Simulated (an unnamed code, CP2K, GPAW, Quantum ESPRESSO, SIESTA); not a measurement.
## SrAuO2 (P1, 8 atoms in the cell) computed with different codes at matched settings

Self-consistent single point, at a second geometry (lattice scaled by 0.98). First geometry:

```xyz
8
Lattice="3.5848 -4.9821 0.0000 3.5848 4.9821 0.0000 -0.0020 0.0000 3.6716" Properties=species:S:1:pos:R:3 pbc="T T T"
Sr     1.8757    -2.3816    -0.0297
Sr     1.8557     2.4507     0.0527
Au     0.0021    -0.0247     1.8875
Au     3.6114    -0.0328     1.7894
O      3.4871    -2.0170     1.7274
O      3.6665     2.0297     1.8941
O      5.2254     0.0197     2.9669
O      1.7791    -0.0440     0.7266
```

Shared settings, as the unnamed code writes them: kpoints.mp_grid.grid = 3 3 5; scf.occupations.method = fixed. Potentials and cutoffs stand in the table.

| code | model | ΔF from the first geometry (meV/atom) | pressure (GPa) | largest force (eV/Å) | gap on the mesh (eV) | cutoff |
|---|---|---|---|---|---|---|
| SIESTA | LDA PW92, numerical atomic orbitals DZP, PseudoDojo LDA standard norm-conserving potentials (rewritten from UPF to PSML) | -28.0 | -1.18 | 2.447 | 1.693 | grid 300 Ry |
| GPAW | LDA (Perdew-Wang 92), GPAW PAW datasets LDA (gpaw-data 1.0.1) | -25.5 | – | 2.513 | 1.697 | 950 eV |
| CP2K | LDA (Pade form), GPW, DZVP-MOLOPT-SR-GTH basis, GTH-PADE potentials (GTH_POTENTIALS) | -16.4 | 0.86 | 2.606 | 1.750 | grid 500 Ry |
| unnamed code | LDA (PW92), PAW files made with PBE | -39.4 | -3.72 | 2.282 | 1.684 | default |
| Quantum ESPRESSO | LDA (PZ), GBRV 1.5 ultrasoft (LDA) pseudopotentials | -36.3 | -2.85 | 2.355 | 1.713 | 40 Ry |

Size of the force on each atom (eV/Å): Sizes of forces hide their directions.

```
code                Sr1    Sr2    Au3    Au4     O5     O6     O7     O8
----------------  -----  -----  -----  -----  -----  -----  -----  -----
SIESTA            1.576  0.253  0.701  2.131  2.290  0.778  2.447  1.006
GPAW              1.054  0.118  0.779  2.195  2.046  0.747  2.513  0.912
CP2K              1.095  0.130  0.857  2.313  2.288  0.848  2.606  0.793
unnamed           1.012  0.114  0.683  1.974  1.610  0.654  2.282  1.119
Quantum ESPRESSO  1.022  0.115  0.721  2.073  1.737  0.659  2.355  1.055
```

A dash marks a value that a program does not give, or that is left out as unsure.

Gaps are read on the mesh.

On the unnamed code's run: spin-orbit coupling is off.

The spread over the programs that give each value: ΔF from the first geometry within 23.0 meV/atom; pressure within 4.58 GPa; largest force within 0.324 eV/Å; gap on the mesh within 0.066 eV.

SIESTA and CP2K use small atom-centred bases, whose incompleteness enters pressures, forces and empty levels differently from a plane-wave cutoff. The unnamed code's pressure is given at a fixed set of plane waves, as the other plane-wave codes print theirs; with its correction for the finite basis it is -3.36 GPa (the shift of 0.36 GPa shows how far the cutoff is from converged). The pressure of GPAW is left out: its cutoff lies under the one at which its stress was checked. The same LDA comes in different parametrisations, which differ slightly. In the pressure, SIESTA (by 2.11) and CP2K (by 4.14) lie more than 1 GPa from the median of the plane-wave programs.

The starting cell comes from a database of computed structures (which also holds hypothetical and non-ambient phases and stackings), without a prior relaxation at this level. Its atoms were displaced at random from the sites of space group no. 12. For this run, on top of that: lattice scaled by 0.98.

Keys are those of the unnamed code.
